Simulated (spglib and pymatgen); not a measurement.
# Er3Al3CoGe2 structure problem

```
Er3Al3CoGe2
1.0
    6.89319     0.00000     0.00000
   -3.44660     5.96968     0.00000
    0.00000     0.00000     4.15129
Er Al Co Ge
3 3 1 2
Direct
  0.59646   0.00000   0.00000
  0.40354   0.40354   0.00000
  0.00000   0.59646   0.00000
  0.22709   0.00000   0.50000
  0.77291   0.77291   0.50000
  0.00000   0.22709   0.50000
  0.00000   0.00000   0.00000
  0.33333   0.66667   0.50000
  0.66667   0.33333   0.50000
```

Task: Give the reciprocal lattice vectors (with 2π) and the volume of the Brillouin zone.

Result: rows in 1/Å:
```
0.9115  0.5263  0.0000
0.0000  1.0525  0.0000
0.0000  0.0000  1.5136
```

Zone volume 1.452 Å⁻³.

Task: How many irreducible k-points remain of a Γ-centred 4×4×6 mesh, with time reversal?

Result: 16 of 96.

The structure is the DFT-relaxed one (GGA, GGA+U or r2SCAN) of Materials Project entry mp-1205920. Analysis: spglib and pymatgen, 0.01 Å.
